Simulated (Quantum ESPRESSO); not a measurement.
## Br in CsLiCl2: quadrupolar couplings

Host, cell and atoms relaxed with PBE and no dispersion term (field gradients by a PBE PAW density (pw.x of a modified build of Quantum ESPRESSO, JTH datasets) with the all-electron reconstruction of Petrilli and co-workers, 25 Ha, k-mesh 5×5×3 through Γ):

| site | site symmetry | Vzz (a.u.) | η_Q | ∣C_Q∣ (MHz) |
|---|---|---|---|---|
| Cs (atoms 1, 2) | 4mm | 0.401 | 0.00 | 0.32 (¹³³Cs) |
| Li (atoms 3, 4) | 4mm | under 0.02 | – | under 0.19 (⁷Li) |
| Cl1 (atoms 5, 6) | 4mm | 0.214 | 0.00 | 4.11 (³⁵Cl) |
| Cl2 (atoms 7, 8) | -4m2 | -0.129 | 0.00 | 2.47 (³⁵Cl) |

Its cell: a = 4.947 Å, b = 4.947 Å, c = 9.650 Å, α = 90.00°, β = 90.00°, γ = 90.00°.

Changed cell (atom 5 is the new one; 25 Ha, k-mesh 5×5×3 through Γ):

```xyz
8
Lattice="5.0034 0.0000 0.0000 0.0000 5.0034 0.0000 0.0000 0.0000 9.8541" Properties=species:S:1:pos:R:3 pbc="T T T"
Cs     0.0000     2.5017     2.9530
Cs     2.5017     0.0000     6.8708
Li     2.5017     0.0000     0.8156
Li     0.0000     2.5017     9.1349
Br     0.0000     2.5017     6.5792
Cl     2.5017     0.0000     3.1768
Cl     0.0000     0.0000     0.0160
Cl     2.5017     2.5017     0.0160
```
The cell was made here from a computed Materials Project entry: one of 4 Cl replaced by Br, cell and atoms relaxed (PBE without dispersion, pw.x of Quantum ESPRESSO, symmetry kept). The parent is CsLiCl2 in P4/nmm; whether this form has been observed was not checked. The swapped cell is a model, not a known phase. Stability against distortions was not tested.

Quadrupole moments taken as inputs (sizes, barn, from the tables of PySCF and pymatgen): ¹³³Cs 0.00343, ⁷Li 0.0401, ³⁵Cl 0.0817, ⁷⁹Br 0.313.

Principal values are ordered |Vxx| ≤ |Vyy| ≤ |Vzz|, η = (Vxx − Vyy)/Vzz, and C_Q = eQVzz/h is given by its size. Cores are frozen. Against all-electron runs on small test molecules, this scheme's |Vzz| missed by −5 % on Br, −3 to −9 % on Cl. Cs had no test against all-electron runs. Spin–orbit coupling is left out, a limit on Cs.

### Question
What do the sites of the changed cell show?

### Answer
```tsv
site	distance to atom 5 (Å)	Vzz (a.u.)	η_Q	∣C_Q∣ (MHz)
Cs1 (atom 1)	3.63	0.406	0.00	0.33
Cs2 (atom 2)	3.55	0.541	0.00	0.44
Li1 (atom 3)	5.41	under 0.02	–	under 0.19
Li2 (atom 4)	2.56	under 0.02	–	under 0.19
Br (atom 5)	–	0.509	0.00	37.5
Cl1 (atom 6)	4.91	0.216	0.00	4.15
Cl2 (atoms 7, 8)	4.13	-0.161	0.32	3.10
```
The swap repeats in every cell, so this is an ordered compound and not a dilute impurity.
